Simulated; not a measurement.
**A self-consistent single point of MnO (Fm-3m, 4 atoms in the cell) with the unnamed code**

Level of theory: PBE (plane waves, PAW; the unnamed code).

This input was run:

Input for the unnamed code:
```yaml
# MnO
crystal:
  lattice:
    - [4.506600, 2.253300, 2.253300]
    - [2.253300, 4.506600, 2.253300]
    - [2.253300, 2.253300, 4.506600]
  atoms:
    - { symbol: Mn, position_ang: [0.000000, 0.000000, 0.000000], spin: 5.0 }
    - { symbol: Mn, position_ang: [4.506600, 4.506600, 4.506600], spin: -5.0 }
    - { symbol: O, position_ang: [2.253300, 2.253300, 2.253300] }
    - { symbol: O, position_ang: [6.759900, 6.759900, 6.759900] }
basis:
  ecutwfc: 30.9 Ry
kpoints:
  mp_grid: { grid: [6, 6, 6] }
hamiltonian:
  xc: pbe
  pseudopotentials: { kind: paw }
magnetization:
  spin_polarized: true
scf:
  occupations: { method: fermi_dirac, width: 0.0007 Ry }
output:
  forces: true
  eigenvalues: true
  stress: true
```

Output (repeated stretches shortened):

```
WARN dft: RAYON_NUM_THREADS=1 ignored (pool sized by the plan → 1); use --threads N
basis.fft_grid_basis auto: the FFT boxes are laid along the combinations [[1, 0, -1], [0, 1, -1], [0, 0, 1]] of the cell's own vectors, 3.187, 3.187 and 5.519 …
Pseudopotentials: kind: paw
Pseudopotential: Mn, paw, valence charge 15
Pseudopotential: O, paw, valence charge 6
Crystal: 4 atoms, lattice volume = 45.763 Å³
Basis set: ecut = 420.4159175005146 eV, 923 PW (Γ), FFT grids on a1−a3, a2−a3, a3, exchange–correlation on 48×48×80 points (8 copies of the dense FFT grid, shifted against one another)
Bands: 32, of which v1, the nominal top of the filled ones, is band 21 counted from 1 (20 counted from 0)
Symmetry: 12 space group operations
Space group: R-3m (ITA 166), of the structure as read, at distance tolerance 3.6e-5 Å
Magnetic group: BNS 166.102 (UNI 1332), of the structure as read, at distance tolerance 3.6e-5 Å
k-points: 32 of 216
Initial density: superposition of atomic densities (chi_scale 0.1, normalization cell, long waves kept (reshape's long-wave potential 0.00 eV rms))
Starting moments: Σ|m| = 10 μB on 2 of 4 sites
Starting magnetic order: antiferromagnet; a translation exchanges its spin sublattices: spin-degenerate at every k-point
Initial wavefunctions: pseudopotential atomic-orbital guess
Eigensolver: davidson
Functional: x = pbe(κ = 0.804, μ = 0.2195149727645171), c = pbe(β = 0.06672455060314922)
spin-down is spin-up translated by (0.5, 0.5, 0.5) …
SCF iter   1: F=—  HF=-8933.868509 eV  |F-HF|=—  |Δ(HF+E_count)|=         —  Δρ=9.16e-2 (↑9.16e-2 ↓9.16e-2)  dr2=1.24e1  dr2_m=1.01e-1  M=0.000 μB ∫|m|=8.897 μB  β_m=0.30  ethr=3.10e-3  ⟨swp⟩=4.3  Hψ=3589  notcnv=0  defer=2
Mixer restart at iter 1: flushing history
all-band conjugate gradients solve this SCF's bands
preconditioner: auto → none
SCF iter   2: F=—  HF=-8932.565032 eV  |F-HF|=—  |Δ(HF+E_count)|=    1.30e0  Δρ=2.38e-2 (↑2.38e-2 ↓2.38e-2)  dr2=9.31e-1  dr2_m=1.69e-2  M=0.000 μB ∫|m|=9.238 μB  β_m=0.29  ethr=3.10e-3  ⟨swp⟩=3.0  Hψ=2354  notcnv=0  defer=150
SCF iter   3: F=—  HF=-8932.418809 eV  |F-HF|=—  |Δ(HF+E_count)|=   1.46e-1  Δρ=1.30e-2 (↑1.30e-2 ↓1.30e-2)  dr2=1.60e-1  dr2_m=1.82e-2  M=0.000 μB ∫|m|=9.163 μB  β_m=0.40  ethr=2.22e-3  ⟨swp⟩=2.1  Hψ=1564  notcnv=0  defer=155
SCF iter   4: F=—  HF=-8932.553374 eV  |F-HF|=—  |Δ(HF+E_count)|=   1.35e-1  Δρ=6.52e-3 (↑6.52e-3 ↓6.52e-3)  dr2=2.94e-2  dr2_m=7.35e-3  M=0.000 μB ∫|m|=9.142 μB  β_m=0.52  ethr=3.81e-4  ⟨swp⟩=2.2  Hψ=1422  notcnv=0  defer=155
SCF iter   5: F=—  HF=-8932.603789 eV  |F-HF|=—  |Δ(HF+E_count)|=   5.04e-2  Δρ=1.33e-3 (↑1.33e-3 ↓1.33e-3)  dr2=1.49e-4  dr2_m=6.48e-4  M=0.000 μB ∫|m|=9.130 μB  β_m=0.75  ethr=7.00e-5  ⟨swp⟩=2.3  Hψ=1746  notcnv=0  defer=155
SCF iter   6: F=—  HF=-8932.604933 eV  |F-HF|=—  |Δ(HF+E_count)|=   1.14e-3  Δρ=1.48e-4 (↑1.48e-4 ↓1.48e-4)  dr2=2.29e-5  dr2_m=4.32e-6  M=0.000 μB ∫|m|=9.127 μB  β_m=0.87  ethr=3.54e-7  ⟨swp⟩=2.4  Hψ=1894  notcnv=0  defer=151
SCF iter   7: F=—  HF=-8932.604951 eV  |F-HF|=—  |Δ(HF+E_count)|=   1.78e-5  Δρ=1.71e-5 (↑1.71e-5 ↓1.71e-5)  dr2=7.86e-8  dr2_m=9.40e-8  M=0.000 μB ∫|m|=9.127 μB  β_m=0.94  ethr=5.46e-8  ⟨swp⟩=2.0  Hψ=1388  notcnv=0  defer=151
SCF iter   8: F=-8932.604951 eV  HF=-8932.604951 eV  |F-HF|=2.60e-10  |Δ(HF+E_count)|=   1.04e-7  Δρ=2.47e-6 (↑2.47e-6 ↓2.47e-6)  dr2=2.60e-9  dr2_m=2.08e-9  M=0.000 μB ∫|m|=9.127 μB  ethr=1.87e-10  ⟨swp⟩=7.4  Hψ=4850  notcnv=0
SCF 1 converged in 8 iterations: F = -8932.604951 eV  dr2 = 2.60e-9
SCF converged after 8 iterations
Magnetization: 0.0000 μB (21.0000 up, 21.0000 down)
Absolute magnetization: 9.1281 μB (∫|ρ↑−ρ↓|, with the PAW one-centre terms)
Spin contamination: 4.7603 ħ² per cell (⟨S²⟩ above its minimum at these occupations)
Per-site moments (μB) at R_I (Å): [(4.107916943794541, 0.9294862500000001), (-4.107916943794538, 0.9294862499999983), (3.6415242439076733e-16, 0.9294862500000001), (-3.5496924754532007e-16, 0.9294862499999983)]
Free energy (F): -8932.604951 eV
Harris-Foulkes:  -8932.604951 eV  (|F-HF|=2.60e-10)
Internal energy: -8932.604951 eV  (E = F + TS)
E sigma→0 (E₀):  -8932.604951 eV
Fermi energy:    12.235239 eV
--- Per-component energies (eV) ---
  E_band       = -521.186727
  E_kinetic    = 945.559087
  E_local      = -4556.874651  (includes V_loc(G=0)·N_el)
  E_nonlocal   = 605.255205
  E_hartree    = 1824.208966
  E_xc         = -368.207220
  E_vxc        = -470.245501  (∫ρ·V_xc dr)
  E_paw        = -2932.224963  (= ΣΔE_a)
  E_vpaw       = -693.300860  (= ΣTr[D̂ρ^β])
  E_aug_tail   = 0.004698  (compensation charges beyond the density's cutoff)
  E_ewald      = -4450.326073
  E_smearing   = -0.000000  (= −TS)
  E_closure    = -0.000000  (closes the sum)
  Σ components = -8932.604951   (vs F -8932.604951, Δ=0.00e0)
--- Forces (eV/Å), atoms counted from 1 ---
  atom   1  Mn    -0.00000000    -0.00000000    -0.00000000
   [... zero for the other atoms too ...]
  max |Σ_I F_I| component: 1.62e-27 eV/Å
--- Stress (GPa, compression-positive) ---
       -6.145769      -1.501956      -1.501956
       -1.501956      -6.145769      -1.501956
       -1.501956      -1.501956      -6.145769
  P = ⅓ Tr σ = -6.1458 GPa (-61.458 kbar)
  The stress holds the Pulay correction. Without it, at fixed plane waves, as pw.x and ABINIT print it: P = -6.7256 GPa
--- Band table (eV; the first three rows and the last of 64) ---
  k-point 0 ↑: bands = ["-68.9254", "-64.1088", "-37.7019", "-37.6690", "-37.6690", "-32.9653", "-32.9511", "-32.9511", "-7.0428", "-6.1521", "5.1484", "7.3194", "7.3194", "9.2952", "9.2952", "9.2964", "9.8955", "9.8955", "10.0960", "11.2451", [...]
  k-point 1 ↑: bands = ["-68.9245", "-64.1077", "-37.7004", "-37.6791", "-37.6715", "-32.9640", "-32.9632", "-32.9541", "-6.8563", "-6.1386", "5.5407", "7.1440", "7.3916", "7.7759", "8.7505", "8.7545", "9.9074", "10.2561", "10.3408", "11.3740", [...]
  k-point 2 ↑: bands = ["-68.9228", "-64.1056", "-37.6991", "-37.6973", "-37.6765", "-32.9895", "-32.9603", "-32.9591", "-6.4557", "-6.1094", "6.2439", "6.3269", "6.7659", "7.4787", "7.9020", "8.2332", "9.7794", "10.4329", "10.6518", "11.4797", [...]
  k-point 31 ↓: bands = ["-68.9254", "-64.1087", "-37.7018", "-37.6690", "-37.6690", "-32.9656", "-32.9511", "-32.9511", "-6.6399", "-6.6046", "6.4726", "7.0264", "7.6750", "7.6750", "8.5166", "8.5166", "9.9406", "9.9406", "10.1739", "11.8597", [...]
```

The run converged in 8 iterations.

The starting cell has typed, rounded lattice constants, without a prior relaxation at this level. Its lattice was rescaled by a random factor within 2.5 % of one. The magnetic order is the one reached from the typed start; others were not searched systematically. With a pressure of about -6 GPa the cell is away from its equilibrium volume at this level. The unnamed code's pressure includes its estimate of the finite-basis (Pulay) stress. Without the estimate this run gives -6.73 GPa.
